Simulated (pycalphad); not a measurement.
# Phase fractions of Cu-3.04Y (at.%)

Source of the numbers: pycalphad with the COST 507 light-alloy database (1999); pressure 1 atm. These are 1990s assessments: newer ones move some temperatures and phases. Amounts are mole fractions of atoms. Diffusion is slow at the low end, where real alloys seldom reach equilibrium.

```csv
T (K),LIQUID,FCC_A1,CU6Y
1350,1.000,-,-
1250,0.510,0.490,-
1150,-,…,…
1050,-,0.768,0.232
950,-,…,…
850,-,0.776,0.224
750,-,0.780,0.220
650,-,0.784,0.216
550,-,0.789,0.211
```

Problem. Complete the blanks.

Solution. 
- 1150, FCC_A1: 0.764
- 1150, CU6Y: 0.236
- 950, FCC_A1: 0.772
- 950, CU6Y: 0.228

Database names, with the compositions (at.%) that they take in these runs: CU6Y: Cu 85-87 Y 13-15. FCC_A1 is fcc.
